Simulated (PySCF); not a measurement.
The numbers are results of PySCF with PBE0-D4/def2-TZVP, not measurements. Gas-phase values, no solvent. One relaxed conformer stands for a flexible species; it need not be the lowest. Excitations are Tamm–Dancoff values on a coarser integration grid. The basis has no diffuse functions, so Rydberg states are missing or too high.

Reference species (SMILES): `NC(O)=C=O` (neutral, multiplicity 1).

- S1 oscillator strength: 0.001
- LUMO: -1.01 eV
- S1–T1 gap (TDA): 0.50 eV

Changed species: `OC(=O)N=C` (C–N–C–O torsion 65°, O–C–O–H torsion 0°).

**Question.** Give the shifts of the S1 oscillator strength, LUMO and S1–T1 gap (TDA).

**Answer.** the S1 oscillator strength is nearly the same; the LUMO decreases by 0.43 eV, to -1.44 eV; the S1–T1 gap (TDA) rises by 0.23 eV, to 0.73 eV.
